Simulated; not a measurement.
# How far to go with the plane-wave cutoff: Cs₂CaBr₄ (I4mm, 7 atoms in the cell)

```
CELL_PARAMETERS angstrom
     -2.85366     2.85366     9.10605
      2.85366    -2.85366     9.10605
      2.85366     2.85366    -9.10605
ATOMIC_POSITIONS crystal
  Cs 0.36058 0.36058 0.00000
  Cs 0.64216 0.64216 0.00000
  Ca 0.00000 0.00000 0.00000
  Br 0.15968 0.15968 0.00000
  Br 0.84032 0.84032 0.00000
  Br 0.50000 0.00000 0.50000
  Br 0.00000 0.50000 0.50000
```

Computed with LDA (PW92), default PAW files made with PBE (plane waves).

Base settings: basis.ecutwfc = 420 eV; kpoints.mp_grid.grid = 2 2 2; hamiltonian.xc = lda; hamiltonian.pseudopotentials = {kind: paw} (the program's default PAW files); scf.occupations.method = fermi_dirac; scf.occupations.width = 0.02 eV.

The second cell is the first with its lattice scaled by 0.98.

The mesh stays at the base's, so the ladder's end is converged at best in this setting alone.

The first pressure column holds the program's estimate of the finite-basis (Pulay) stress, which hides part of the cutoff error; the other is without it.

Only quantities that move along the ladder and can be compared are tabulated; the gap is left out on so coarse a mesh.

The count of work is k-points × plane waves × bands × iterations; it is no time. 

The starting cell comes from a database of computed structures (which also holds hypothetical and non-ambient phases and stackings), without a prior relaxation at this level. Its lattice was rescaled by up to half a per cent. One atom was moved a little off its site on purpose.

| basis.ecutwfc | free energy less the last step's (meV/atom) | energy of the compressed cell less the first (meV/atom) | pressure (GPa) | pressure without the Pulay estimate (GPa) | largest difference of a force vector from the last step's (eV/Å) | count of work / last |
|---|---|---|---|---|---|---|
| 145 eV | 3796.61 | 12.17 | -1.84 | -38.89 | 0.023 | 0.054 |
| 170 eV | 1983.59 | -67.22 | -1.66 | -25.32 | 0.119 | 0.068 |
| 190 eV | 1101.38 | -27.98 | -1.68 | -17.30 | 0.079 | 0.082 |
| 210 eV | 586.54 | -15.38 | -1.86 | -11.60 | 0.016 | 0.095 |
| 230 eV | 320.14 | -23.81 | -1.97 | -8.07 | 0.003 | 0.11 |
| 250 eV | 160.14 | -28.03 | -1.94 | -5.54 | 0.007 | 0.13 |
| 295 eV | 28.67 | -24.64 | -1.96 | -2.84 | 0.001 | 0.15 |
| 335 eV | 5.27 | -24.15 | -1.96 | -2.13 | 0.001 | 0.19 |
| 380 eV | 1.63 | -24.05 | -1.96 | -1.98 | 0.000 | 0.23 |
| 420 eV | 1.10 | -24.07 | -1.96 | -1.97 | 0.000 | 0.27 |
| 460 eV | 0.65 | -24.08 | -1.96 | -1.97 | 0.000 | 0.31 |
| 505 eV | 0.31 | -24.08 | -1.96 | -1.97 | 0.000 | 0.36 |
| 565 eV | 0.14 | -24.08 | -1.96 | -1.96 | 0.000 | 0.42 |
| 630 eV | 0.09 | -24.08 | -1.96 | -1.96 | 0.000 | 0.49 |
| 735 eV | 0.04 | -24.08 | -1.96 | -1.96 | 0.000 | 0.62 |
| 840 eV | 0.01 | -24.08 | -1.96 | -1.96 | 0.000 | 0.76 |
| 1010 eV | 0.00 | -24.08 | -1.96 | -1.96 | 0.000 | 1.0 |

Coarsest basis.ecutwfc that holds the free energy within 1 meV/atom of the last step, with all finer ones: 460 eV, at 0.31 of the last step's count of work; the step before is off by 1.1 meV/atom.

Coarsest basis.ecutwfc that holds the pressure within 0.05 GPa of the last step, with all finer ones: 230 eV, at 0.11 of the last step's count of work; the step before is off by 0.10 GPa.

Coarsest basis.ecutwfc that holds the forces within 0.01 eV/Å of the last step, with all finer ones: 230 eV, at 0.11 of the last step's count of work; the step before is off by 0.016 eV/Å.

The energy difference between the two cells stays within 1 meV/atom of the last step's from 295 eV on, the total only from 460 eV on: much of the error is common to both cells and cancels.

At the lowest cutoff the pressure without the Pulay estimate lies 36.9 GPa under the last step's, the usual sign of Pulay stress in an incomplete plane-wave basis.

Keys are those of the program.
